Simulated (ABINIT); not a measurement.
How far to go with the k-point mesh: CsI (P4mm, 2 atoms in the cell)

```
CsI
1.0
    4.55629     0.00000     0.00000
    0.00000     4.55629     0.00000
    0.00000     0.00000     4.55629
Cs I
1 1
Direct
  0.00000   0.00000   0.01097
  0.50000   0.50000   0.50000
```

Level of theory: PBEsol, PAW (JTH v2.0 PBE PAW, files made for PBE) (plane waves; ABINIT).

Base settings: pseudos = [Cs.GGA_PBE-JTH.xml, I.GGA_PBE-JTH.xml]; ecut = 42 Ry; pawecutdg = 84 Ry; pawxcdev = 0; ixc = -116133; occopt = 3; tsmear = 0.00036749 Ha; ngkpt = 3 3 3; nshiftk = 1; shiftk = 0 0 0.

The second cell is the first with its lattice scaled by 0.98.

Only quantities that move along the ladder and can be compared are tabulated.

The count of work is k-points × plane waves × bands × iterations; it is no time. 

The starting cell has typed, rounded lattice constants, without a prior relaxation at this level. Its lattice was rescaled by up to half a per cent. One atom was moved a little off its site on purpose. The potentials were made for another functional than the one used.

| ngkpt | free energy less the last step's (meV/atom) | energy of the compressed cell less the first (meV/atom) | pressure (GPa) | largest difference of a force vector from the last step's (eV/Å) | count of work / last |
|---|---|---|---|---|---|
| 1 1 1 | 2110.42 | 269.69 | 13.73 | 0.158 | 0.0013 |
| 2 2 2 | 117.64 | 20.37 | 0.50 | 0.018 | 0.0076 |
| 3 3 3 | 10.97 | 3.19 | -0.38 | 0.001 | 0.016 |
| 4 4 4 | 1.59 | 1.49 | -0.46 | 0.000 | 0.044 |
| 5 5 5 | 0.24 | 1.21 | -0.48 | 0.000 | 0.044 |
| 6 6 6 | 0.03 | 1.19 | -0.48 | 0.000 | 0.090 |
| 7 7 7 | 0.03 | 1.17 | -0.48 | 0.000 | 0.099 |
| 8 8 8 | 0.02 | 1.17 | -0.48 | 0.000 | 0.18 |
| 9 9 9 | 0.02 | 1.16 | -0.48 | 0.000 | 0.18 |
| 10 10 10 | -0.01 | 1.18 | -0.48 | 0.000 | 0.31 |
| 11 11 11 | 0.00 | 1.16 | -0.48 | 0.000 | 0.31 |
| 12 12 12 | -0.01 | 1.16 | -0.48 | 0.000 | 0.48 |
| 13 13 13 | 0.02 | 1.16 | -0.48 | 0.000 | 0.48 |
| 14 14 14 | 0.01 | 1.16 | -0.48 | 0.000 | 0.71 |
| 16 16 16 | 0.00 | 1.18 | -0.48 | 0.000 | 1.0 |

Coarsest ngkpt that holds the pressure within 0.1 GPa of the last step, with all finer ones: 4 4 4, at 0.044 of the last step's count of work; the step before is off by 0.11 GPa.

Coarsest ngkpt that holds the free energy within 1 meV/atom of the last step, with all finer ones: 5 5 5, at 0.044 of the last step's count of work; the step before is off by 1.6 meV/atom.

Coarsest ngkpt that holds the energy of the compressed cell less the first within 0.2 meV/atom of the last step, with all finer ones: 5 5 5, at 0.044 of the last step's count of work; the step before is off by 0.32 meV/atom.

The energy difference between the two cells stays within 1 meV/atom of the last step's from 4 4 4 on, the total only from 5 5 5 on: much of the error is common to both cells and cancels.
